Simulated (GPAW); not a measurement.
# Work function of Hf2NO2 MXene monolayer at several levels

Aim: the work function of both faces of Hf2NO2 MXene monolayer, and its spread over functionals and bases.

Calculated with GPAW 26.7.0; GPAW, PAW setups; layer in a repeated cell with vacuum, relaxation of atoms and in-plane cell, in the first sound run; inputs show where later runs differ.

This is a report of a sequence of runs, with most program output left out.

### 1. The structure

The cell holds 5 atoms: 2 O, 2 Hf and 1 N. Its edges and angles: a = 3.217 Å, b = 3.217 Å, c = 19.025 Å, α = 90.0°, β = 90.0°, γ = 120.0°. Vacuum lies along c.

### 2. Relaxation

The atoms are relaxed first, since the surface dipole, and with it the work function, follows the positions of the outer layers.

run.py

```python
import json
import numpy as np
from ase import Atoms
from ase.filters import FrechetCellFilter
from ase.optimize import BFGS
from gpaw import GPAW, PW

slab = Atoms(
    ['O', 'Hf', 'N', 'Hf', 'O'],
    positions=[
        [-0.00000, 1.85762, 7.00000],
        [1.60875, 0.92881, 8.24276],
        [0.00000, 0.00000, 9.51230],
        [-0.00000, 1.85762, 10.78184],
        [1.60875, 0.92881, 12.02460]],
    cell=[[3.2175, 0.0, 0.0], [-1.60875, 2.78644, 0.0], [0.0, 0.0, 19.0246]],
    pbc=[True, True, True])

slab.calc = GPAW(mode=PW(600), xc='PBE', kpts={'size': (12, 12, 1), 'gamma': True},
                 occupations={'name': 'fermi-dirac', 'width': 0.05}, nbands='160%',
                 convergence={'density': 1e-05}, maxiter=200,
                 symmetry={'tolerance': 1e-3}, txt='slab.txt')
result = {}
# The in-plane cell is free; stress needs a cell that repeats along all three vectors
path = []
opt = BFGS(FrechetCellFilter(slab, mask=[1, 1, 0, 0, 0, 1]), maxstep=0.2)
opt.attach(lambda: path.append((slab.get_potential_energy(), slab.positions.tolist(), slab.get_forces().tolist())))
result['relaxed'] = bool(opt.run(fmax=0.02, steps=45))
result['path'] = path
result['cell'] = slab.cell.tolist()
print('in-plane lattice', slab.cell.cellpar().round(4)[[0, 1, 5]])
energy = slab.get_potential_energy()
fermi = slab.calc.get_fermi_level()
v = slab.calc.get_electrostatic_potential().mean((0, 1)) - fermi
n = slab.calc.get_pseudo_density().mean((0, 1))
L = slab.cell[2, 2]
z = np.arange(len(v)) * L / len(v)
low, high = slab.positions[:, 2].min(), slab.positions[:, 2].max()
below, above = np.interp([low - 4.8, high + 4.8], z, v)
slopes = [np.interp(x, z, np.gradient(v, z)) for x in (low - 4.8, high + 4.8)]
eps = np.array([[slab.calc.get_eigenvalues(k, s) for k in range(len(slab.calc.get_ibz_k_points()))]
                for s in range(slab.calc.get_number_of_spins())]) - fermi
top, bottom = eps[eps < 0].max(), eps[eps > 0].min()
dipole = slab.get_dipole_moment()[2]
print(f'energy {energy:.4f} eV, Fermi level {fermi:.4f} eV, dipole {dipole:.5f} e A')
print(f'potential 4.8 A off the faces, from the Fermi level: lower {below:.4f} eV, upper {above:.4f} eV')
print(f'slope of the potential there: lower {slopes[0]:.5f}, upper {slopes[1]:.5f} eV/A')
print(f'nearest levels on the mesh: {top:.4f} and {bottom:.4f} eV')
print('magnetic moment', round(slab.get_magnetic_moment(), 3))
result.update(energy=energy, fermi=fermi, dipole=dipole, below=below, above=above, slopes=slopes, edges=[top, bottom],
              z=z.tolist(), v=v.tolist(), n=n.tolist(), positions=slab.positions.tolist(),
              forces=slab.get_forces(apply_constraint=False).tolist(), moments=slab.get_magnetic_moments().tolist())
json.dump(result, open('result.json', 'w'))
```

Run with:

```console
OMP_NUM_THREADS=1 OPENBLAS_NUM_THREADS=1 python run.py
```

The job ended after 7.7 min (1 thread of Intel Xeon Platinum 8375C at 2.90GHz (Ice Lake), shared host; peak memory 0.47 GiB).

Numbers from this step:

* dipole along the normal: -1.55e-4 e·Å
* levels nearest the Fermi level on the mesh: -0.02251, 0.02234 eV from the Fermi level

Electrostatic potential energy of an electron (without an applied field's), less the Fermi level, planar mean against z:

```
z (Å)  electrostatic potential energy of an electron (without an applied field's), less the Fermi level, planar mean (eV)
    0                                                                                                                4.66
    1                                                                                                                4.66
    2                                                                                                                4.66
    3                                                                                                                4.66
    4                                                                                                                4.66
    5                                                                                                                4.65
    6                                                                                                                4.27
    7                                                                                                               -8.67
    8                                                                                                               -22.7
    9                                                                                                               -7.81
   10                                                                                                               -7.73
   11                                                                                                               -23.1
   12                                                                                                               -9.47
   13                                                                                                                4.23
   14                                                                                                                4.65
   15                                                                                                                4.66
   16                                                                                                                4.66
   17                                                                                                                4.66
   18                                                                                                                4.66
```

The pseudo valence density, planar mean oscillates, so the rows of the table below give means over windows of 1 Å about each position, cut where the curve ends. Its maxima inside the range that stand out by 2 % of the span (Å: e/Å³): 7.2: 0.915, 8.1: 1.19, 9.5: 0.681, 10.9: 1.19, 11.8: 0.915. Its minima: 7.6: 0.800, 9.0: 0.509, 10.0: 0.509, 11.4: 0.800.

Table of pseudo valence density, planar mean by z; means over each step:

```
z (Å)  pseudo valence density, planar mean (e/Å³)
    4                                      4.4e-5
    5                                     0.00135
    6                                      0.0497
    7                                       0.655
    8                                       0.987
    9                                       0.612
   10                                       0.609
   11                                       0.986
   12                                       0.671
   13                                      0.0541
   14                                     0.00148
   15                                      4.7e-5
```

The relaxation lowered the energy of the cell by 0.933 eV (energies extrapolated to zero smearing; the optimiser's log prints free energies). The largest force left on a free atom is 0.0017 eV/Å.

### 3. The slab's potential

With the geometry fixed, the planar mean of the potential gives the vacuum level on each side.

This step: GPAW, PAW setups; slab in vacuum (GPAW 26.7.0).

The cell differs from the one that the last finished run ended in (c 19.025 → 18.695 Å).

run.py, as its differences from that of step 2:

```diff
@@ -3,4 +3,2 @@
 from ase import Atoms
-from ase.filters import FrechetCellFilter
-from ase.optimize import BFGS
 from gpaw import GPAW, PW
@@ -10,23 +8,16 @@
     positions=[
-        [-0.00000, 1.85762, 7.00000],
-        [1.60875, 0.92881, 8.24276],
-        [0.00000, 0.00000, 9.51230],
-        [-0.00000, 1.85762, 10.78184],
-        [1.60875, 0.92881, 12.02460]],
-    cell=[[3.2175, 0.0, 0.0], [-1.60875, 2.78644, 0.0], [0.0, 0.0, 19.0246]],
-    pbc=[True, True, True])
+        [-0.00000, 1.84684, 7.00000],
+        [1.59941, 0.92342, 8.00403],
+        [-0.00000, 0.00000, 9.34762],
+        [-0.00000, 1.84684, 10.69120],
+        [1.59941, 0.92342, 11.69523]],
+    cell=[[3.19882, 0.0, 0.0], [-1.59941, 2.77027, 0.0], [0.0, 0.0, 18.6952]],
+    pbc=[True, True, False])
 
-slab.calc = GPAW(mode=PW(600), xc='PBE', kpts={'size': (12, 12, 1), 'gamma': True},
+slab.calc = GPAW(mode=PW(500), xc='PBE', kpts={'size': (12, 12, 1), 'gamma': True},
                  occupations={'name': 'fermi-dirac', 'width': 0.05}, nbands='160%',
                  convergence={'density': 1e-05}, maxiter=200,
+                 poissonsolver={'dipolelayer': 'xy'},
                  symmetry={'tolerance': 1e-3}, txt='slab.txt')
 result = {}
-# The in-plane cell is free; stress needs a cell that repeats along all three vectors
-path = []
-opt = BFGS(FrechetCellFilter(slab, mask=[1, 1, 0, 0, 0, 1]), maxstep=0.2)
-opt.attach(lambda: path.append((slab.get_potential_energy(), slab.positions.tolist(), slab.get_forces().tolist())))
-result['relaxed'] = bool(opt.run(fmax=0.02, steps=45))
-result['path'] = path
-result['cell'] = slab.cell.tolist()
-print('in-plane lattice', slab.cell.cellpar().round(4)[[0, 1, 5]])
 energy = slab.get_potential_energy()
```

Wall time 47 s (1 thread); peak memory 0.24 GiB.

This step gave:

| Item | Value |
| --- | --- |
| dipole along the normal | 3.28e-4 e·Å |
| levels nearest the Fermi level on the mesh | -0.01909, 0.02446 eV from the Fermi level |
| upper work function | 4.655 eV |
| lower work function | 4.665 eV |

Table of electrostatic potential energy of an electron (without an applied field's), less the Fermi level, planar mean by z:

z (Å), electrostatic potential energy of an electron (without an applied field's), less the Fermi level, planar mean (eV) and a bar from the least value:
```
      0.0        4.7 ##############################
      0.5        4.7 ##############################
      1.0        4.7 ##############################
      1.5        4.7 ##############################
      2.0        4.7 ##############################
      2.5        4.7 ##############################
      3.0        4.7 ##############################
      3.5        4.7 ##############################
      4.0        4.7 ##############################
      4.5        4.7 ##############################
      5.0        4.6 ##############################
      5.5        4.5 ##############################
      6.0        4.0 #############################
      6.5        0.2 #########################
      7.0      -12.7 ############
      7.5      -15.1 ##########
      8.0      -24.3 
      8.5      -13.9 ###########
      9.0       -8.2 #################
      9.5      -11.4 #############
     10.0       -9.4 ###############
     10.5      -22.2 ##
     11.0      -19.6 #####
     11.5      -13.1 ############
     12.0       -4.2 #####################
     12.5        3.2 ############################
     13.0        4.4 ##############################
     13.5        4.6 ##############################
     14.0        4.6 ##############################
     14.5        4.7 ##############################
     15.0        4.7 ##############################
     15.5        4.7 ##############################
     16.0        4.7 ##############################
     16.5        4.7 ##############################
     17.0        4.7 ##############################
     17.5        4.7 ##############################
     18.0        4.7 ##############################
     18.5        4.7 ##############################
```

The pseudo valence density, planar mean by z:

```
z (Å)  pseudo valence density, planar mean (e/Å³)
 0.00                                           0
 0.57                                           0
 0.95                                      1.2e-6
 1.53                                           0
 1.91                                           0
 2.48                                      1.9e-6
 3.05                                      3.1e-6
 3.43                                      8.9e-6
 4.01                                      5.0e-5
 4.58                                      3.3e-4
 4.96                                     0.00123
 5.53                                     0.00928
 5.91                                      0.0371
 6.49                                       0.313
 7.06                                       0.912
 7.44                                       0.800
 8.01                                        1.20
 8.58                                       0.549
 8.97                                       0.572
 9.54                                       0.656
 9.92                                       0.502
10.49                                        1.03
11.06                                       0.889
11.45                                       0.853
12.02                                       0.561
12.59                                      0.0766
12.97                                      0.0184
13.54                                     0.00238
13.93                                      6.2e-4
14.50                                      8.7e-5
15.07                                      1.4e-5
15.45                                      5.4e-6
16.02                                      1.6e-6
16.60                                      1.4e-6
16.98                                      1.3e-6
17.55                                           0
17.93                                           0
18.50                                      1.3e-6
```

The potential is flat to 0.002 eV/Å where it is read, so the vacuum is wide enough.

### 4. Self-consistent run: xc = "LDA"

The same geometry under LDA, to see how far the functional moves the levels against the vacuum.

run.py, as its differences from that of step 3:

```diff
@@ -16,3 +16,3 @@
 
-slab.calc = GPAW(mode=PW(500), xc='PBE', kpts={'size': (12, 12, 1), 'gamma': True},
+slab.calc = GPAW(mode=PW(500), xc='LDA', kpts={'size': (12, 12, 1), 'gamma': True},
                  occupations={'name': 'fermi-dirac', 'width': 0.05}, nbands='160%',
```

It took 48 s on 1 thread; peak memory 0.24 GiB.

This step gave:

```
levels nearest the Fermi level on the mesh : -0.01283, 0.02576 eV from the Fermi level
upper work function                        : 5.100 eV
lower work function                        : 5.109 eV
```

Electrostatic potential energy of an electron (without an applied field's), less the Fermi level, planar mean against z:

```
z (Å)  electrostatic potential energy of an electron (without an applied field's), less the Fermi level, planar mean (eV)
    0                                                                                                                5.11
    1                                                                                                                5.11
    2                                                                                                                5.11
    3                                                                                                                5.11
    4                                                                                                                5.11
    5                                                                                                                5.09
    6                                                                                                                4.40
    7                                                                                                               -12.2
    8                                                                                                               -23.8
    9                                                                                                               -7.78
   10                                                                                                               -8.97
   11                                                                                                               -19.1
   12                                                                                                               -3.80
   13                                                                                                                4.86
   14                                                                                                                5.09
   15                                                                                                                5.10
   16                                                                                                                5.10
   17                                                                                                                5.10
   18                                                                                                                5.10
```

The pseudo valence density, planar mean oscillates, so the rows of the table below give means over windows of 0.5 Å about each position, cut where the curve ends. Its maxima inside the range that stand out by 2 % of the span (Å: e/Å³): 7.06: 0.912, 8.01: 1.20, 9.35: 0.676, 10.68: 1.20, 11.64: 0.912. Its minima: 7.44: 0.800, 8.78: 0.502, 9.92: 0.502, 11.26: 0.800.

The pseudo valence density, planar mean by z; means over each step:

```
z (Å)  pseudo valence density, planar mean (e/Å³)
  4.0                                      5.1e-5
  4.5                                      2.8e-4
  5.0                                     0.00171
  5.5                                      0.0101
  6.0                                      0.0651
  6.5                                       0.366
  7.0                                       0.826
  7.5                                       0.874
  8.0                                        1.09
  8.5                                       0.676
  9.0                                       0.588
  9.5                                       0.639
 10.0                                       0.564
 10.5                                       0.983
 11.0                                       0.978
 11.5                                       0.855
 12.0                                       0.579
 12.5                                       0.133
 13.0                                      0.0209
 13.5                                     0.00346
 14.0                                      5.4e-4
 14.5                                      1.0e-4
```

Force by atom:

```
atom  x (eV/Å)  y (eV/Å)  z (eV/Å)   size
  O1     0.000     0.000     0.843  0.843
 Hf2     0.000     0.000    -0.061  0.061
  N3     0.000     0.000     0.000  0.000
 Hf4     0.000     0.000     0.061  0.061
  O5     0.000     0.000    -0.843  0.843
```

The upper face's work function is 5.100 eV, against 4.655 eV in the first plane-wave PBE run at this geometry.

### 5. Self-consistent run: xc = "RPBE"

The same geometry under RPBE, to see how far the functional moves the levels against the vacuum.

run.py, as its differences from that of step 4:

```diff
@@ -16,3 +16,3 @@
 
-slab.calc = GPAW(mode=PW(500), xc='LDA', kpts={'size': (12, 12, 1), 'gamma': True},
+slab.calc = GPAW(mode=PW(500), xc='RPBE', kpts={'size': (12, 12, 1), 'gamma': True},
                  occupations={'name': 'fermi-dirac', 'width': 0.05}, nbands='160%',
```

Elapsed: 47 s, on 1 thread; peak memory 0.24 GiB.

This step gave:

```
dipole along the normal                    : 3.27e-4 e·Å
levels nearest the Fermi level on the mesh : -0.02003, 0.02450 eV from the Fermi level
upper work function                        : 4.478 eV
lower work function                        : 4.487 eV
```

The upper face's work function is 4.478 eV, against 4.655 eV in the first plane-wave PBE run at this geometry.

### 6. Self-consistent run: xc = "revPBE"

The same geometry under revPBE, to see how far the functional moves the levels against the vacuum.

run.py, as its differences from that of step 5:

```diff
@@ -16,3 +16,3 @@
 
-slab.calc = GPAW(mode=PW(500), xc='RPBE', kpts={'size': (12, 12, 1), 'gamma': True},
+slab.calc = GPAW(mode=PW(500), xc='revPBE', kpts={'size': (12, 12, 1), 'gamma': True},
                  occupations={'name': 'fermi-dirac', 'width': 0.05}, nbands='160%',
```

Run time: 46 s. Hardware: 1 thread; peak memory 0.24 GiB.

This step gave:

```
dipole along the normal                    : 3.28e-4 e·Å
levels nearest the Fermi level on the mesh : -0.01965, 0.02468 eV from the Fermi level
upper work function                        : 4.495 eV
lower work function                        : 4.505 eV
```

The upper face's work function is 4.495 eV, against 4.655 eV in the first plane-wave PBE run at this geometry.

(Part 1 of 2 ends here.)

[Logs are printed without paths, hosts, clocks, repeated set-up lines and the standing remarks that a program may print on its own settings, such as how far it seeks lower states.]

[Hosts, paths, dates, database ids (printed as entryN), source tags and the programs' standing remarks are cut or masked in the printed files.]
